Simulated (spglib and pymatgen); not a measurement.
Space group P6/mmm (No. 191); a = 5.808 Å, b = 5.808 Å, c = 4.265 Å, α = 90.00°, β = 90.00°, γ = 120.00°

```json
[
 {"atom": "La", "site": "1a", "symmetry": "6/mmm", "x": "0.0000", "y": "0.0000", "z": "0.0000"},
 {"atom": "Al", "site": "2c", "symmetry": "-6m2", "x": "0.3333", "y": "0.6667", "z": "0.0000"},
 {"atom": "Ag", "site": "3g", "symmetry": "mmm", "x": "0.5000", "y": "0.5000", "z": "0.5000"}
]
```

### Question
How many optical modes are there at Γ, of which symmetry, and which show in IR and Raman spectra?

### Answer
Point group 6/mmm, 6 atoms in the primitive cell, 18 modes. Γ = B1g + E2g + 3A2u + B1u + B2u + 4E1u + E2u. Acoustic: A2u + E1u. IR active: 2A2u + 3E1u. Raman active: E2g. Silent: B1g + B1u + B2u + E2u. (Labels as in phonopy's character tables, standard setting.)

Structure: Materials Project mp-16766, relaxed with DFT. By spglib and pymatgen, symprec 0.01 Å.
